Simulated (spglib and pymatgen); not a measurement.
Space group Cmce (No. 64); a = 19.2209 Å, b = 6.5988 Å, c = 12.7479 Å, α = β = γ = 90.00°

```csv
atom,site,symmetry,x,y,z
Sr,8f,m..,0.0000,0.1747,0.3491
Sr,16g,1,0.1770,0.3121,0.1311
Al,8d,2..,0.0848,0.0000,0.0000
As,8f,m..,0.0000,0.2085,0.1020
As,16g,1,0.3415,0.2962,0.1199
```

### Question
Which reflections appear in the electron diffraction pattern down [001]?

### Answer
one of each Friedel pair, out to 0.52 1/Å (kinematic intensities, thin crystal, no double diffraction; above 0.5 % of the strongest):

```tsv
hkl	g (1/Å)	d (Å)	I (%)
020	0.303	3.299	60
600	0.312	3.203	100
220	0.320	3.121	0.6
2 -2 0	0.320	3.121	0.6
620	0.435	2.298	49
6 -2 0	0.435	2.298	49
10 0 0	0.520	1.922	1.4
```

The structure is the DFT-relaxed one (GGA, GGA+U or r2SCAN) of Materials Project entry mp-1192533. Analysis: spglib and pymatgen, 0.01 Å.
